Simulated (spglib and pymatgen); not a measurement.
## LuBi2ClO4: a form to analyse

A powder of LuBi₂ClO₄ is tetragonal.

Simulated powder pattern, Cu Kα, λ = 1.54184 Å (kinematic, ideal powder, no thermal factors, no anomalous dispersion; the 18 strongest lines at most, above 1 %, up to 2θ = 90°):

```csv
2θ (°),I/Imax (%)
9.81,12
19.69,7.7
23.06,11
25.11,18
30.50,100
32.84,35
40.00,8.0
44.88,15
47.12,20
52.68,21
56.32,10.0
57.18,35
63.49,8.8
68.85,6.3
76.41,8.4
77.15,7.5
78.40,6.6
85.75,6.3
```

What lattice and cell parameters give these lines?

Centring P, a = b = 3.857 Å, c = 9.015 Å, α = β = γ = 90.00°. Lines: 9.81° (001), 19.69° (002), 23.06° (100), 25.11° (101), 30.50° (102), 32.84° (110), 40.00° (004), 44.88° (113), 47.12° (200), 52.68° (114), 56.32° (105), 57.18° (212), 63.49° (204), 68.85° (220), 76.41° (215), 77.15° (302), 78.40° (310), 85.75° (216). The structure behind the pattern has space group P4/mmm (No. 123); the lines alone need not fix it.

Structure: Materials Project mp-550805, relaxed with DFT. (spglib and pymatgen; tolerance 0.01 Å.)
